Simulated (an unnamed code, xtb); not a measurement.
Homolysis of single bonds, series Al CH3-NH2. Gas-phase values, no solvent. Strings in code marks are SMILES.

Quantity: homolytic bond dissociation enthalpy at 298 K (no spin–orbit term), in kcal/mol. Enthalpy corrections at 298 K come from GFN2-xTB frequencies (xtb).

A: C–Al bond of `[CH3][Al]([NH2])[NH2]`, giving `[CH3]` and `[NH2][Al][NH2]`
B: N–Al bond of `[NH2][Al]([NH2])[NH2]`, giving `[NH2]` and `[NH2][Al][NH2]`
C: Al–N bond of `[CH3][Al]([NH2])[NH2]`, giving `[CH3][Al][NH2]` and `[NH2]`

Put the candidates in order of homolytic bond dissociation enthalpy at 298 K (no spin–orbit term), lowest first, for frozen-core MP2/cc-pVTZ // B3LYP-D3(BJ)/def2-TZVP (unnamed code).

A (84.5 kcal/mol), B (108.7 kcal/mol), C (110.1 kcal/mol)
